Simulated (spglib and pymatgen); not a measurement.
# BaMn3(PO4)3 in Imma

Space group Imma (No. 74); a = 10.5239 Å, b = 14.1907 Å, c = 6.8108 Å, α = β = γ = 90.00°

```csv
atom,site,symmetry,x,y,z
Ba,4e,mm2,0.0000,0.2500,0.1155
Mn,8g,.2.,0.2500,0.6318,0.2500
Mn,4b,2/m..,0.0000,0.0000,0.5000
P,4e,mm2,0.0000,0.2500,0.6029
P,8g,.2.,0.2500,0.0711,0.2500
O,8h,m..,0.0000,0.1603,0.4769
O,8i,.m.,0.1184,0.2500,0.7439
O,16j,1,0.2107,0.1303,0.0723
O,16j,1,0.1386,0.0013,0.7007
```

Problem. Decompose the zone-centre vibrations into irreducible representations and say which are IR or Raman active.

Solution. Point group mmm, 38 atoms in the primitive cell, 114 modes. Γ = 14Ag + 12B1g + 13B2g + 15B3g + 11Au + 18B1u + 15B2u + 16B3u. Acoustic: B1u + B2u + B3u. IR active: 17B1u + 14B2u + 15B3u. Raman active: 14Ag + 12B1g + 13B2g + 15B3g. Silent: 11Au. (Labels as in phonopy's character tables, standard setting.)

The structure is the DFT-relaxed one (GGA, GGA+U or r2SCAN) of Materials Project entry mp-1204296. Worked out with spglib and pymatgen to 0.01 Å.
